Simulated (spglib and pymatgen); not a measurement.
This cell was written in a non-standard basis with a shifted origin.

```yaml
crystal:
  lattice:
    - [10.95191, 3.95336, 13.09415]
    - [-28.14796, 0.00000, 13.09415]
    - [26.06658, 0.00000, 0.00000]
  atoms:
    - { symbol: Bi, position: [0.21513, 0.26678, 0.62158] }
    - { symbol: Bi, position: [0.32753, 0.65438, 0.45298] }
    - { symbol: Bi, position: [0.27133, 0.96058, 0.53728] }
    - { symbol: Bi, position: [0.27133, 0.46058, 0.53728] }
    - { symbol: Cl, position: [0.72413, 0.43378, 0.70828] }
    - { symbol: Cl, position: [0.83533, 0.42308, 0.14038] }
    - { symbol: Cl, position: [0.54913, 0.87488, 0.31288] }
    - { symbol: Cl, position: [0.54913, 0.99068, 0.92828] }
    - { symbol: Cl, position: [0.83533, 0.87008, 0.24218] }
    - { symbol: Cl, position: [0.81853, 0.48738, 0.36628] }
    - { symbol: Cl, position: [0.23953, 0.05408, 0.33858] }
    - { symbol: Cl, position: [0.72413, 0.08178, 0.00788] }
    - { symbol: Cl, position: [0.85693, 0.05998, 0.15908] }
    - { symbol: Cl, position: [0.70733, 0.49808, 0.93418] }
    - { symbol: Cl, position: [0.99353, 0.93048, 0.14628] }
    - { symbol: Cl, position: [0.71413, 0.81728, 0.35828] }
    - { symbol: Cl, position: [0.30313, 0.49048, 0.24318] }
    - { symbol: Cl, position: [0.71413, 0.71828, 0.38788] }
    - { symbol: Cl, position: [0.23953, 0.43068, 0.83138] }
    - { symbol: Cl, position: [0.70733, 0.05108, 0.83238] }
    - { symbol: Cl, position: [0.68573, 0.86118, 0.91548] }
    - { symbol: Cl, position: [0.85693, 0.18998, 0.15868] }
    - { symbol: Cl, position: [0.68573, 0.73118, 0.91588] }
    - { symbol: Cl, position: [0.81853, 0.83938, 0.06668] }
    - { symbol: Cl, position: [0.82853, 0.20288, 0.68668] }
    - { symbol: Cl, position: [0.99353, 0.04628, 0.76168] }
    - { symbol: Cl, position: [0.82853, 0.10388, 0.71628] }
    - { symbol: Cl, position: [0.30313, 0.86708, 0.73598] }
    - { symbol: Cs, position: [0.24493, 0.41728, 0.30858] }
    - { symbol: Cs, position: [0.24493, 0.05668, 0.84518] }
    - { symbol: Cs, position: [0.29773, 0.50388, 0.76598] }
    - { symbol: Cs, position: [0.29773, 0.86448, 0.22938] }
    - { symbol: K, position: [0.39773, 0.46538, 0.88558] }
    - { symbol: K, position: [0.14193, 0.29048, 0.51988] }
    - { symbol: K, position: [0.40073, 0.53168, 0.13168] }
    - { symbol: K, position: [0.14493, 0.21818, 0.26478] }
    - { symbol: K, position: [0.14493, 0.45578, 0.18898] }
    - { symbol: K, position: [0.40073, 0.63068, 0.55468] }
    - { symbol: K, position: [0.14193, 0.38948, 0.94288] }
    - { symbol: K, position: [0.39773, 0.70298, 0.80978] }
```

Task: What is the symmetry of this crystal? Give space group, standard cell and sites.

Result: Monoclinic, point group 2/m, Pearson symbol mS80; the primitive cell holds 40 atoms. Sites, in one of the equivalent choices of origin:

Space group C2/c (No. 15); a = 26.067 Å, b = 7.907 Å, c = 13.259 Å, α = γ = 90.00°, β = 99.03°

```
atom  site  symmetry       x       y       z
----  ----  --------  ------  ------  ------
K       8f         1  0.3433  0.1868  0.3688
K       8f         1  0.1620  0.1853  0.2995
Cs      8f         1  0.4486  0.2368  0.0697
Bi      4c        -1  0.2500  0.2500  0.0000
Bi      4e         2  0.0000  0.2219  0.2500
Cl      8f         1  0.2502  0.3889  0.1921
Cl      8f         1  0.0652  0.4572  0.1850
Cl      8f         1  0.1726  0.0320  0.0265
Cl      8f         1  0.3258  0.0236  0.0740
Cl      8f         1  0.0643  0.0286  0.7005
Cl      8f         1  0.0581  0.2341  0.4383
```

The structure is the DFT-relaxed one (GGA, GGA+U or r2SCAN) of Materials Project entry mp-571371. (spglib and pymatgen; tolerance 0.01 Å.)
